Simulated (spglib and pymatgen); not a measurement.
Total pair distribution g(r) of the ideal crystal, all pairs weighted alike, broadened by a Gaussian of σ = 0.08 Å:

```
r (Å) | g(r)
      1.8 |  0.00
      1.9 |  0.01
      2.0 | ## 0.23
      2.1 | ################# 1.74
      2.2 | ########################### 2.85
      2.3 | ########## 1.00
      2.4 | # 0.08
      2.5 |  0.00
      2.6 |  0.00
      2.7 |  0.02
      2.8 | ## 0.16
      2.9 | ##### 0.50
      3.0 | ######## 0.81
      3.1 | ##### 0.54
      3.2 | #### 0.43
      3.3 | ####### 0.68
      3.4 | ################## 1.88
      3.5 | ############################## 3.11
      3.6 | ########################## 2.72
      3.7 | ##################### 2.21
      3.8 | ################### 1.97
      3.9 | ############## 1.42
      4.0 | ####### 0.69
      4.1 | ##### 0.54
      4.2 | ###### 0.62
      4.3 | ###### 0.63
      4.4 | ##### 0.52
      4.5 | #### 0.47
      4.6 | ######### 0.92
      4.7 | ############ 1.23
      4.8 | ########### 1.15
      4.9 | ########## 1.06
      5.0 | ###### 0.67
      5.1 | #### 0.43
      5.2 | ###### 0.67
      5.3 | ####### 0.71
      5.4 | ####### 0.75
      5.5 | ####### 0.75
      5.6 | ###### 0.67
      5.7 | ####### 0.75
      5.8 | ######### 0.93
      5.9 | ########### 1.12
      6.0 | ############## 1.48
```

Question: To which candidate does the pair distribution belong?
(A) K3Nd(AsS4)2, C2/c (No. 15), a = 10.6253 Å, b = 19.3633 Å, c = 9.1015 Å, α = γ = 90.00°, β = 117.65°
(B) Rb8Nd(AsS4)4, I222 (No. 23), a = 9.2873 Å, b = 10.3514 Å, c = 19.3323 Å, α = β = γ = 90.00°
(C) Rb4Mn(AsS4)2, P-1 (No. 2), a = 9.1210 Å, b = 9.2542 Å, c = 11.2334 Å, α = 105.71°, β = 104.14°, γ = 92.78°

Answer: B, Rb8Nd(AsS4)4, I222 (No. 23), a = 9.2873 Å, b = 10.3514 Å, c = 19.3323 Å, α = β = γ = 90.00°

Other candidates: Rb4Mn(AsS4)2, DFT-relaxed, Materials Project mp-1219636; K3Nd(AsS4)2, DFT-relaxed, Materials Project mp-559059.

Coordinates from mp-1219658 of the Materials Project (computed, not measured). Worked out with spglib and pymatgen to 0.01 Å.
